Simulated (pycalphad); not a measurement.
CALPHAD calculation (pycalphad, COST 507 light-alloy database (1999)), 1 atm. These are 1990s assessments: newer ones move some temperatures and phases. Amounts are mole fractions of atoms.

Q: Give the equilibrium state of Sn-1.234Al (wt.%) at 470 K.

A: 
```
T = 470.00 K, P = 101325 Pa, N = 1 mol of atoms
G = -24687 J/mol, H = 5030 J/mol, S = 63.23 J/(mol K)  (SER reference)
chemical potentials (J/mol): Sn -25254, Al -14357
phase             fraction      x(Sn)      x(Al)
BCT_A5              0.9543     0.9933     0.0067
FCC_A1              0.0457    1.7e-05     1.0000
```

Q: Give the equilibrium state of Sn-1.234Al (wt.%) at 530 K.

A: LIQUID, fraction 0.975, with 0.64 Al wt.%; FCC_A1, fraction 0.025, with 99.97 Al wt.%.

FCC_A1 is fcc; BCT_A5 is bct (Sn).
